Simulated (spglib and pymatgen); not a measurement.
**Tb$_{6}$Br$_{7}$ in C2/m**

Space group C2/m (No. 12); a = 21.0449 Å, b = 3.7961 Å, c = 11.7734 Å, α = γ = 90.00°, β = 123.86°

```csv
atom,site,symmetry,x,y,z
Tb,4i,m,0.1285,0.0000,0.5625
Tb,4i,m,0.3191,0.0000,0.6435
Tb,4i,m,0.2294,0.0000,0.1568
Br,2d,2/m,0.0000,0.5000,0.5000
Br,4i,m,0.0528,0.0000,0.2728
Br,4i,m,0.3351,0.5000,0.1534
Br,4i,m,0.1058,0.5000,0.0573
```

**Question.** Generate every atomic position in the conventional cell.

**Answer.** 26 atoms, in fractional coordinates:

```
atom       x       y       z
----  ------  ------  ------
Tb    0.1285  0.0000  0.5625
Tb    0.3715  0.5000  0.4375
Tb    0.6285  0.5000  0.5625
Tb    0.8715  0.0000  0.4375
Tb    0.1809  0.5000  0.3565
Tb    0.3191  0.0000  0.6435
Tb    0.6809  0.0000  0.3565
Tb    0.8191  0.5000  0.6435
Tb    0.2294  0.0000  0.1568
Tb    0.2706  0.5000  0.8432
Tb    0.7294  0.5000  0.1568
Tb    0.7706  0.0000  0.8432
Br    0.0000  0.5000  0.5000
Br    0.5000  0.0000  0.5000
Br    0.0528  0.0000  0.2728
Br    0.4472  0.5000  0.7272
Br    0.5528  0.5000  0.2728
Br    0.9472  0.0000  0.7272
Br    0.1649  0.0000  0.8466
Br    0.3351  0.5000  0.1534
Br    0.6649  0.5000  0.8466
Br    0.8351  0.0000  0.1534
Br    0.1058  0.5000  0.0573
Br    0.3942  0.0000  0.9427
Br    0.6058  0.0000  0.0573
Br    0.8942  0.5000  0.9427
```

Coordinates from mp-30985 of the Materials Project (computed, not measured). Analysis: spglib and pymatgen, 0.01 Å.
